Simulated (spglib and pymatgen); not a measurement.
LaZn$_{13}$ in Fm-3c

```cif
data_La8Zn104
_chemical_formula_sum 'La8 Zn104'
_space_group_name_H-M_alt 'Fm-3c'
_space_group_IT_number 226
_space_group_name_Hall '-F 4a 2 3'
_cell_length_a 12.05990
_cell_length_b 12.05990
_cell_length_c 12.05990
_cell_angle_alpha 90.000
_cell_angle_beta 90.000
_cell_angle_gamma 90.000
loop_
_atom_site_label
_atom_site_type_symbol
_atom_site_symmetry_multiplicity
_atom_site_Wyckoff_symbol
_atom_site_fract_x
_atom_site_fract_y
_atom_site_fract_z
_atom_site_occupancy
La1 La 8 a 0.25000 0.25000 0.25000 1
Zn1 Zn 8 b 0.00000 0.00000 0.00000 1
Zn2 Zn 96 i 0.00000 0.12077 0.17870 1
```

Task: What layers does a cut along (111) meet, and what is the surface unit cell?

Result: Surface mesh 8.528 Å × 8.528 Å, angle 120.0°, area 62.98 Å². The stacking repeats (up to a lateral shift) every 6.963 Å. Layers (atoms within 0.1 Å grouped), per mesh:

```json
[
 {"layer": "1", "height (Å)": "0.00", "atoms": "Zn3", "gap to next (Å)": "0.40"},
 {"layer": "2", "height (Å)": "0.40", "atoms": "Zn", "gap to next (Å)": "0.40"},
 {"layer": "3", "height (Å)": "0.81", "atoms": "Zn3", "gap to next (Å)": "0.99"},
 {"layer": "4", "height (Å)": "1.80", "atoms": "Zn3", "gap to next (Å)": "0.34"},
 {"layer": "5", "height (Å)": "2.14", "atoms": "La", "gap to next (Å)": "0.34"},
 {"layer": "6", "height (Å)": "2.49", "atoms": "Zn3", "gap to next (Å)": "0.99"},
 {"layer": "7", "height (Å)": "3.48", "atoms": "Zn3", "gap to next (Å)": "0.40"},
 {"layer": "8", "height (Å)": "3.88", "atoms": "Zn", "gap to next (Å)": "0.40"},
 {"layer": "9", "height (Å)": "4.29", "atoms": "Zn3", "gap to next (Å)": "0.99"},
 {"layer": "10", "height (Å)": "5.28", "atoms": "Zn3", "gap to next (Å)": "0.34"},
 {"layer": "11", "height (Å)": "5.63", "atoms": "La", "gap to next (Å)": "0.34"},
 {"layer": "12", "height (Å)": "5.97", "atoms": "Zn3", "gap to next (Å)": "0.99"}
]
```

Coordinates from mp-1193170 of the Materials Project (computed, not measured). By spglib and pymatgen, symprec 0.01 Å.
